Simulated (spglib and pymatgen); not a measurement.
Space group P6/mmm (No. 191); a = 5.131 Å, b = 5.131 Å, c = 9.734 Å, α = 90.00°, β = 90.00°, γ = 120.00°

```tsv
atom	site	symmetry	x	y	z
Nd	2e	6mm	0.0000	0.0000	0.3410
Nd	1a	6/mmm	0.0000	0.0000	0.0000
Co	3g	mmm	0.5000	0.5000	0.5000
Co	6i	2mm	0.5000	0.5000	0.2043
Co	2c	-6m2	0.3333	0.6667	0.0000
B	4h	3m.	0.3333	0.6667	0.3499
```

**Question.** Generate every atomic position in the conventional cell.

**Answer.** 18 atoms, in fractional coordinates:

| atom | x | y | z |
|---|---|---|---|
| Nd | 0.0000 | 0.0000 | 0.3410 |
| Nd | 0.0000 | 0.0000 | 0.6590 |
| Nd | 0.0000 | 0.0000 | 0.0000 |
| Co | 0.0000 | 0.5000 | 0.5000 |
| Co | 0.5000 | 0.0000 | 0.5000 |
| Co | 0.5000 | 0.5000 | 0.5000 |
| Co | 0.0000 | 0.5000 | 0.2043 |
| Co | 0.0000 | 0.5000 | 0.7957 |
| Co | 0.5000 | 0.0000 | 0.2043 |
| Co | 0.5000 | 0.0000 | 0.7957 |
| Co | 0.5000 | 0.5000 | 0.2043 |
| Co | 0.5000 | 0.5000 | 0.7957 |
| Co | 0.3333 | 0.6667 | 0.0000 |
| Co | 0.6667 | 0.3333 | 0.0000 |
| B | 0.3333 | 0.6667 | 0.3499 |
| B | 0.3333 | 0.6667 | 0.6501 |
| B | 0.6667 | 0.3333 | 0.3499 |
| B | 0.6667 | 0.3333 | 0.6501 |

The structure is the DFT-relaxed one (GGA, GGA+U or r2SCAN) of Materials Project entry mp-5568. By spglib and pymatgen, symprec 0.01 Å.
